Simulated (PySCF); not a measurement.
Gas-phase reaction: 2 GeH₃ + 3 Cl₂ = 2 GeHCl₃ + 2 H₂

Method: PySCF energies plus ideal-gas RRHO corrections (1 bar). † marks an energy on the PBE0/def2-TZVP geometry and frequencies; other levels use their own. MP2 and CCSD(T) freeze the core. 6-31G* has spherical d functions here. Open shells (unrestricted): GeH₃ (multiplicity 2); the rest are closed-shell singlets. B3LYP is the form with VWN-RPA correlation. Ge: all electrons, no relativistic terms. GeH₃: computed as isolated molecules; such fragments, hydroxides, amides, oligomers or adducts are transient or little studied in the gas. MP2 isn't extrapolated to the basis-set limit; its ΔH°(298 K) is -1245.0 kJ in def2-SVP and -1245.5 kJ in def2-TZVPP. CCSD(T) isn't extrapolated to the basis-set limit; its ΔH°(298 K) is -1178.1 kJ in def2-SVP and -1180.8 kJ in def2-TZVPP. The harmonic model lacks anharmonicity and excited electronic states, which grow with temperature; levels with a mode under 35 cm⁻¹ are left out.

| level | ΔE electronic, kJ | ΔH°(298 K), kJ | ΔS°(298 K), J/K | ΔG°(800 K), kJ |
|---|---|---|---|---|
| B3LYP/6-31G* | -1149 | -1141 | -208 | -984 |
| CCSD(T)/def2-SVP† | -1184 | -1178 | -208 | -1022 |
| HF/def2-TZVP† | -1135 | -1130 | -208 | -973 |
| MP2/def2-SVP† | -1251 | -1245 | -208 | -1088 |
| MP2/def2-TZVPP† | -1251 | -1246 | -208 | -1089 |
| PBE/def2-SVP | -1150 | -1143 | -207 | -987 |
| PBE0/def2-SVP† | -1189 | -1183 | -208 | -1027 |
| ωB97M-V/def2-TZVP† | -1171 | -1165 | -208 | -1009 |
| ωB97X-V/def2-TZVP† | -1190 | -1184 | -208 | -1028 |
ΔH° is lowest at MP2/def2-TZVPP† and highest at HF/def2-TZVP†. No reference value is set beside these.
